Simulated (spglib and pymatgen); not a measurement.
```yaml
crystal:
  lattice:
    - [3.16325, 1.82630, 3.69707]
    - [-3.16325, 1.82630, 3.69707]
    - [0.00000, -3.65261, 3.69707]
  atoms:
    - { symbol: Li, position: [0.50000, 0.83394, 0.16606] }
    - { symbol: Li, position: [0.50000, 0.16606, 0.83394] }
    - { symbol: Li, position: [0.16606, 0.50000, 0.83394] }
    - { symbol: Li, position: [0.83394, 0.50000, 0.16606] }
    - { symbol: Li, position: [0.83394, 0.16606, 0.50000] }
    - { symbol: Li, position: [0.16606, 0.83394, 0.50000] }
    - { symbol: Li, position: [0.00000, 0.00000, 0.00000] }
    - { symbol: Cu, position: [0.66648, 0.66648, 0.66648] }
    - { symbol: Cu, position: [0.33352, 0.33352, 0.33352] }
    - { symbol: N, position: [0.16760, 0.16760, 0.16760] }
    - { symbol: N, position: [0.83240, 0.83240, 0.83240] }
    - { symbol: N, position: [0.50000, 0.50000, 0.50000] }
```

Question: Give the reciprocal lattice vectors (with 2π) and the volume of the Brillouin zone.

Answer: rows in 1/Å:
```
 0.9932   0.5734   0.5665
-0.9932   0.5734   0.5665
 0.0000  -1.1468   0.5665
```

Zone volume 1.936 Å⁻³.

Question: Reduce the Γ-centred 7×7×7 Monkhorst–Pack mesh by symmetry and time reversal: how many points are left?

Answer: 44 of 343.

The structure is the DFT-relaxed one (GGA, GGA+U or r2SCAN) of Materials Project entry mp-1222572. By spglib and pymatgen, symprec 0.01 Å.
